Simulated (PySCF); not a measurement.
Gas-phase reaction: SnH4 + SnO2 → Sn(OH)2 + SnH2

Energies from PySCF, thermal terms from the rigid-rotor harmonic-oscillator model, ideal gas at 1 bar. † marks an energy on the PBE0/def2-TZVP geometry and frequencies. CCSD(T) freezes the core. All species are closed-shell singlets. Sn: scalar-relativistic def2 core potential, no spin-orbit coupling. SnO2, Sn(OH)2, SnH2: computed as isolated molecules; such fragments, hydroxides, amides, oligomers or adducts are transient or little studied in the gas. CCSD(T) isn't extrapolated to the basis-set limit. Warning, large T1 diagnostic: SnO2 (CCSD(T)/def2-SVP†, CCSD(T)/def2-TZVPP†).

ωB97X-V/def2-TZVP† gives ΔH°(298 K) = -338 kJ.

What do CCSD(T)/def2-TZVPP†, CCSD(T)/def2-SVP†, ωB97M-V/def2-TZVP† give?

CCSD(T)/def2-TZVPP†: -317 kJ; CCSD(T)/def2-SVP†: -337 kJ; ωB97M-V/def2-TZVP†: -357 kJ. For scale, ΔH°(298 K) is -338 kJ at this level, -357 kJ at ωB97M-V/def2-TZVP†, and runs from -446 to -298 kJ over the 18 levels computed.
